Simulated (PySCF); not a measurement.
Gas-phase reaction: BF2OH + F2 ⇌ BF3 + FO + H

Computed with PySCF and rigid-rotor harmonic-oscillator thermochemistry at 1 bar. † marks an energy on the PBE0/def2-TZVP geometry and frequencies; other levels use their own. CCSD(T) freezes the core. 6-31G* has spherical d functions here. Open shells (unrestricted): FO (multiplicity 2), H (multiplicity 2); the rest are closed-shell singlets. Spin-orbit splitting is ignored; it lowers the true energy and changes the entropy of FO. BF2OH: computed as isolated molecules; such fragments, hydroxides, amides, oligomers or adducts are transient or little studied in the gas. CCSD(T) isn't extrapolated to the basis-set limit.

CCSD(T)/def2-SVP† gives ΔH°(298 K) = 262 kJ.

Task: What do M06-2X/def2-TZVP†, HF/6-31G*, PBE0/def2-QZVP† give?

Result: M06-2X/def2-TZVP†: 271 kJ; HF/6-31G*: 109 kJ; PBE0/def2-QZVP†: 261 kJ. For scale, ΔH°(298 K) is 262 kJ at this level, 273 kJ at ωB97M-V/def2-TZVP†, and runs from 109 to 496 kJ over the 20 levels computed.
